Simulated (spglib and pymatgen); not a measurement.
Simulated powder pattern, Cu Kα, λ = 1.54184 Å (kinematic, ideal powder, no thermal factors, no anomalous dispersion; the 14 strongest lines at most, above 1 %, up to 2θ = 90°):

```
2θ (°)  I/Imax (%)
------  ----------
13.12           67
18.18           29
23.91           33
24.10           51
24.22           80
24.74          100
26.05           44
27.02           35
29.58           66
30.05           39
32.97           38
34.52           34
34.65           29
36.72           36
```

### Question
To which candidate does the pattern belong?
(A) Sm2ZnTe2(SO7)2, P-1 (No. 2), a = 5.3716 Å, b = 8.0254 Å, c = 8.2730 Å, α = 63.98°, β = 73.23°, γ = 85.82°
(B) Er2ZnTe2(SO7)2, P-1 (No. 2), a = 5.2752 Å, b = 7.8929 Å, c = 8.1704 Å, α = 64.14°, β = 73.40°, γ = 85.40°
(C) Dy2ZnTe2(SO7)2, P-1 (No. 2), a = 5.2885 Å, b = 7.9208 Å, c = 8.1862 Å, α = 63.90°, β = 73.45°, γ = 85.37°
(D) Ho2ZnTe2(SO7)2, P-1 (No. 2), a = 5.2820 Å, b = 7.8965 Å, c = 8.1548 Å, α = 63.94°, β = 73.38°, γ = 85.29°

### Answer
A, Sm2ZnTe2(SO7)2, P-1 (No. 2), a = 5.3716 Å, b = 8.0254 Å, c = 8.2730 Å, α = 63.98°, β = 73.23°, γ = 85.82°

Other candidates: Ho2ZnTe2(SO7)2, DFT-relaxed, Materials Project mp-1190350; Dy2ZnTe2(SO7)2, DFT-relaxed, Materials Project mp-1190527; Er2ZnTe2(SO7)2, DFT-relaxed, Materials Project mp-1190377.

Coordinates from mp-1190396 of the Materials Project (computed, not measured). Analysis: spglib and pymatgen, 0.01 Å.
